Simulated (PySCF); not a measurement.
Gas-phase reaction: SnH₂F₂ + 2 F → SnF₂ + 2 HF

Computed with PySCF and rigid-rotor harmonic-oscillator thermochemistry at 1 bar. † marks an energy on the PBE0/def2-TZVP geometry and frequencies; other levels use their own. Open shells (unrestricted): F (multiplicity 2, electronic degeneracy 6); the rest are closed-shell singlets. Spin-orbit splitting is ignored; it lowers the true energy and changes the entropy of F. Sn: scalar-relativistic def2 core potential, no spin-orbit coupling. SnH₂F₂: computed as isolated molecules; such fragments, hydroxides, amides, oligomers or adducts are transient or little studied in the gas. The harmonic model lacks anharmonicity and excited electronic states, which grow with temperature; levels with a mode under 35 cm⁻¹ are left out.

ΔH° and ΔS° at 298 K: BLYP/def2-TZVP† -770 kJ, 16 J/K; HF/def2-TZVP† -450 kJ, 16 J/K; M06-2X/def2-TZVP† -718 kJ, 16 J/K; PBE0/def2-QZVP† -727 kJ, 16 J/K; PBE0/def2-SVP† -683 kJ, 16 J/K; PBE0/def2-TZVP -712 kJ, 16 J/K.

Question: With the heat capacities included, give log10 K (1 bar) at 600, 800, 1800, 2000, 2500 K from BLYP/def2-TZVP†, HF/def2-TZVP†, M06-2X/def2-TZVP†, PBE0/def2-QZVP†, PBE0/def2-SVP†, PBE0/def2-TZVP.

Answer: 
```
T (K)  BLYP/def2-TZVP†  HF/def2-TZVP†  M06-2X/def2-TZVP†  PBE0/def2-QZVP†  PBE0/def2-SVP†  PBE0/def2-TZVP
-----  ---------------  -------------  -----------------  ---------------  --------------  --------------
600               67.8           40.0               63.3             64.1            60.2            62.7
800               51.0           30.1               47.6             48.2            45.3            47.2
1800              22.5           13.2               21.0             21.3            20.0            20.8
2000              20.2           11.8               18.8             19.1            17.9            18.7
2500              16.0            9.3               14.9             15.1            14.2            14.8
```
